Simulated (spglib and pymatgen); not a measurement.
Simulated powder pattern, Cu Kα1, λ = 1.54056 Å (kinematic, ideal powder, no thermal factors, no anomalous dispersion; the 14 strongest lines at most, above 1 %, up to 2θ = 90°):

```tsv
2θ (°)	I/Imax (%)
25.17	22
27.36	10
31.69	25
37.52	100
39.72	22
42.35	11
51.68	13
52.64	8.1
56.45	15
59.45	8.2
62.76	9.5
69.76	8.9
70.64	15
71.23	14
```

Question: Which structure gives this pattern?
A. PrGa3, P6₃/mmc (No. 194), a = b = 6.5151 Å, c = 4.5346 Å, α = β = 90.00°, γ = 120.00°
B. PrBi, Fm-3m (No. 225), a = b = c = 6.5634 Å, α = β = γ = 90.00°
C. Pr2Ga, Pnma (No. 62), a = 6.7852 Å, b = 5.2449 Å, c = 9.7125 Å, α = β = γ = 90.00°
D. PrGa6, P4/nbm, origin choice 1 (No. 125), a = b = 6.0206 Å, c = 7.6444 Å, α = β = γ = 90.00°

Answer: A, PrGa3, P6₃/mmc (No. 194), a = b = 6.5151 Å, c = 4.5346 Å, α = β = 90.00°, γ = 120.00°

Other candidates: Pr2Ga, DFT-relaxed, Materials Project mp-623027; PrGa6, DFT-relaxed, Materials Project mp-1104070; PrBi, DFT-relaxed, Materials Project mp-23171.

Coordinates from mp-862756 of the Materials Project (computed, not measured). By spglib and pymatgen, symprec 0.01 Å.
